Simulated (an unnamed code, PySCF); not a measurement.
Ways to break one bond of CC1CCCC1:

A. CC1CCCC1 → CC1C[CH]CC1 + H atom
B. CC1CCCC1 → C[C]1CCCC1 + H atom
C. CC1CCCC1 → [CH2]C1CCCC1 + H atom
D. CC1CCCC1 → CC1[CH]CCC1 + H atom

Quantity: bond dissociation energy (enthalpy at 298 K, with B3LYP-D3(BJ) rigid-rotor harmonic-oscillator terms), kcal/mol. Each molecule is optimised on its own at B3LYP-D3(BJ)/def2-TZVP (unnamed code), one conformer each, not searched for the lowest. Frequencies are from the unnamed code or PySCF. Correlated levels leave the core frozen unless marked. UHF or UKS for open shells. Spin-orbit coupling is left out. Non-relativistic. Basis-set limits of correlation are two-point, X^-3; Hartree-Fock from the larger set. The bracket is a focal-point correction in the basis named.

```
   HF/STO-3G (unnamed code)  PBE0/def2-TZVPD (unnamed code)  PBE0/def2-QZVPP (unnamed code)  RI-MP2/CBS(cc-pVTZ,cc-pVQZ)+[CCSD(T)-MP2]/cc-pVTZ (unnamed code)
-  ------------------  ------------------------  ------------------------  ----------------------------------------------------------
A                98.5                      90.8                      91.0                                                         [?]
B                95.5                      88.1                      88.3                                                         [?]
C               104.0                      97.2                      97.3                                                         [?]
D                98.9                      91.3                      91.4                                                         [?]
```

### Question
Some entries are withheld; supply them.

### Answer

- A, RI-MP2/CBS(cc-pVTZ,cc-pVQZ)+[CCSD(T)-MP2]/cc-pVTZ (unnamed code): 96.9
- B, RI-MP2/CBS(cc-pVTZ,cc-pVQZ)+[CCSD(T)-MP2]/cc-pVTZ (unnamed code): 95.5
- C, RI-MP2/CBS(cc-pVTZ,cc-pVQZ)+[CCSD(T)-MP2]/cc-pVTZ (unnamed code): 102.0
- D, RI-MP2/CBS(cc-pVTZ,cc-pVQZ)+[CCSD(T)-MP2]/cc-pVTZ (unnamed code): 97.3
